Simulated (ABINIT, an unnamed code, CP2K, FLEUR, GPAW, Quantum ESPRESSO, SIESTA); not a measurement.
## One structure in several programs: ScHO2 (P1, 4 atoms in the cell)

Self-consistent single point.

```xyz
4
Lattice="1.6166 0.9333 4.5309 -1.6166 0.9333 4.5309 0.0000 -1.8667 4.5309" Properties=species:S:1:pos:R:3 pbc="T T T"
Sc     0.0785     0.1737     0.1686
H     -0.0365    -0.0091     6.7056
O      0.0039    -0.0799     7.9255
O     -0.0459    -0.0847     5.5894
```

All programs got the same cell, k-point mesh and kind of occupations (some realise fixed ones as a very narrow smearing) (in the unnamed code's words: kpoints.mp_grid.grid = 8 8 8; scf.occupations.method = fixed); potentials, basis and cutoffs are each program's usual ones.

| code | model | pressure (GPa) | largest force (eV/Å) | gap on the mesh (eV) | k-points | cutoff |
|---|---|---|---|---|---|---|
| GPAW | LDA (Perdew-Wang 92), GPAW PAW datasets LDA (gpaw-data 1.0.1) | – | 4.566 | 3.250 | 260 | 900 eV |
| ABINIT | LDA (PW92), PAW (JTH v2.0 LDA PAW) | -2.25 | 4.754 | 3.240 | 260 | 30 Ha |
| SIESTA | LDA PW92, numerical atomic orbitals DZP, PseudoDojo LDA standard norm-conserving potentials (rewritten from UPF to PSML) | -2.76 | 4.983 | 3.126 | 296 | grid 350 Ry |
| unnamed code | LDA (PW92), PAW files made with PBE | -2.78 | 4.664 | 3.251 | 260 | default |
| FLEUR | LDA (Perdew-Zunger), all-electron FLAPW (FLEUR), scalar-relativistic valence | – | – | 3.277 | 260 | Kmax 4.8 1/bohr |
| Quantum ESPRESSO | LDA (PZ), GBRV 1.5 ultrasoft (LDA) pseudopotentials | -1.92 | 4.735 | 3.252 | 260 | 50 Ry |
| CP2K | LDA (Pade form), GPW, DZVP-MOLOPT-SR-GTH basis, GTH-PADE potentials (GTH_POTENTIALS) | -1.90 | 4.821 | 3.217 | 260 | grid 600 Ry |

Size of the force on each atom (eV/Å): Sizes of forces hide their directions.

| code | Sc1 | H2 | O3 | O4 |
|---|---|---|---|---|
| GPAW | 4.566 | 1.942 | 2.711 | 2.494 |
| ABINIT | 4.754 | 1.934 | 2.653 | 2.620 |
| SIESTA | 4.983 | 2.046 | 2.824 | 2.733 |
| unnamed code | 4.664 | 1.921 | 2.655 | 2.550 |
| Quantum ESPRESSO | 4.735 | 1.996 | 2.662 | 2.620 |
| CP2K | 4.821 | 2.012 | 2.696 | 2.642 |

A dash marks a value that a program does not give, or that is left out as unsure.

Gaps are read on the mesh.

The spread over the programs that give each value: pressure within 0.88 GPa; largest force within 0.417 eV/Å; gap on the mesh within 0.151 eV.

The starting cell comes from a database of computed structures (which also holds hypothetical and non-ambient phases and stackings), without a prior relaxation at this level. Its atoms were displaced at random from the sites of space group no. 166. On the unnamed code's run: In the base run, forces exceed 1 eV/Å.

**Question.** Why do the programs differ, and what cannot be compared?

**Answer.** Differences of this kind can come from the potentials, where these differ, and from what each basis and cutoff leave unconverged. The zero of total energies and Fermi levels follows the potentials and each program's conventions, so they are not compared here. SIESTA and CP2K use small atom-centred bases, whose incompleteness enters pressures, forces and empty levels differently from a plane-wave cutoff. FLEUR treats all electrons, but the usual bases taken here (sphere radii, linearisation, local orbitals, empty states) were not tested for convergence, so the values are no reference for the others. The unnamed code's pressure is given at a fixed set of plane waves, as the other plane-wave codes print theirs; with its correction for the finite basis it is -2.27 GPa (the shift of 0.51 GPa shows how far the cutoff is from converged). The pressure of GPAW is left out: its cutoff lies under the one at which its stress was checked. The same LDA comes in different parametrisations, which differ slightly. The programs reduce the same mesh by symmetry to different extents, which changes the work and not the result. In the gap, SIESTA (by 0.125) lies more than 0.12 eV from the median of the plane-wave programs. In the force vectors, GPAW (by 0.165), ABINIT (by 0.081), SIESTA (by 0.287) and CP2K (by 0.122) lie more than 0.08 eV/Å from the median of the plane-wave programs.

The unnamed code is a program for electronic structure.

Keys are those of the unnamed code.
